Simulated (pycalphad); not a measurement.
All values are pycalphad results on the COST 507 light-alloy database (1999) (1 atm), not direct measurements. The database dates from 1999; later assessments differ in places, in temperatures and in the compounds included. Amounts are mole fractions of atoms.

Problem. Compare equilibrium and Scheil-Gulliver solidification of Zn-53.18Al (wt.%).

Solution. Both start at the liquidus, 573 °C. In full equilibrium the last liquid goes at 477 °C (range 96 K), and at 477 °C the alloy holds FCC_A1. With no diffusion in the solid (Scheil-Gulliver, steps of 2 K) the liquid lasts to an invariant point at 381 °C (range 192 K), where the last 0.10 of it freezes; the solid then holds FCC_A1 0.93, HCP_ZN 0.07.

```
last step ahead of the change, T (°C)  liquid left there  liquid composition there (wt.%)  solids forming below it
-------------------------------------  -----------------  -------------------------------  -----------------------
573                                                 1.00                          53.2 Al                   FCC_A1
381                                                 0.10                           5.2 Al          FCC_A1 + HCP_ZN
```
Solids once formed stay as they are in this model, so peritectic reactions do not proceed; the changes are located to one step.

FCC_A1 is fcc; HCP_ZN is hcp (Zn).
